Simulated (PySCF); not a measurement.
B(H)(OMe)(NH2) (CH6BNO), SMILES B(OC)N.

The structure is a stationary point at B3LYP-D3(BJ)/def2-SVP. Other conformers were not sampled.

All values below come from M06-2X/def2-TZVP run with PySCF.

Symmetry labels are those of the subgroup Cs that the program uses (full group Cs).

**Question.** List the valence orbital energies around the gap with their symmetry. (Estimate from the structure and the level; the computed values follow.)

**Answer.** 
| orbital | symmetry | energy (eV) |
|---|---|---|
| HOMO−7 | A' | -15.96 |
| HOMO−6 | A' | -15.00 |
| HOMO−5 | A" | -14.39 |
| HOMO−4 | A' | -13.84 |
| HOMO−3 | A' | -11.26 |
| HOMO−2 | A" | -10.68 |
| HOMO−1 | A' | -10.35 |
| HOMO | A" | -9.25 |
| LUMO | A' | 1.43 |
| LUMO+1 | A" | 2.05 |
| LUMO+2 | A' | 2.41 |
| LUMO+3 | A' | 2.69 |
